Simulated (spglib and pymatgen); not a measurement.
Space group Cmcm (No. 63); a = 3.949 Å, b = 12.022 Å, c = 7.651 Å, α = 90.00°, β = 90.00°, γ = 90.00°

```
atom  site  symmetry       x       y       z
----  ----  --------  ------  ------  ------
K       4c       m2m  0.0000  0.2708  0.2500
Fe      4a     2/m..  0.0000  0.0000  0.0000
F       8f       m..  0.0000  0.1526  0.5531
F       4b     2/m..  0.0000  0.5000  0.0000
F       4c       m2m  0.0000  0.0412  0.2500
```

Q: Expand the sites to the full conventional cell.

A: 24 atoms, in fractional coordinates:

| atom | x | y | z |
|---|---|---|---|
| K | 0.0000 | 0.2708 | 0.2500 |
| K | 0.0000 | 0.7292 | 0.7500 |
| K | 0.5000 | 0.2292 | 0.7500 |
| K | 0.5000 | 0.7708 | 0.2500 |
| Fe | 0.0000 | 0.0000 | 0.0000 |
| Fe | 0.0000 | 0.0000 | 0.5000 |
| Fe | 0.5000 | 0.5000 | 0.0000 |
| Fe | 0.5000 | 0.5000 | 0.5000 |
| F | 0.0000 | 0.1526 | 0.5531 |
| F | 0.0000 | 0.1526 | 0.9469 |
| F | 0.0000 | 0.8474 | 0.0531 |
| F | 0.0000 | 0.8474 | 0.4469 |
| F | 0.5000 | 0.3474 | 0.0531 |
| F | 0.5000 | 0.3474 | 0.4469 |
| F | 0.5000 | 0.6526 | 0.5531 |
| F | 0.5000 | 0.6526 | 0.9469 |
| F | 0.0000 | 0.5000 | 0.0000 |
| F | 0.0000 | 0.5000 | 0.5000 |
| F | 0.5000 | 0.0000 | 0.0000 |
| F | 0.5000 | 0.0000 | 0.5000 |
| F | 0.0000 | 0.0412 | 0.2500 |
| F | 0.0000 | 0.9588 | 0.7500 |
| F | 0.5000 | 0.4588 | 0.7500 |
| F | 0.5000 | 0.5412 | 0.2500 |

The structure is the DFT-relaxed one (GGA, GGA+U or r2SCAN) of Materials Project entry mp-558155. Worked out with spglib and pymatgen to 0.01 Å.
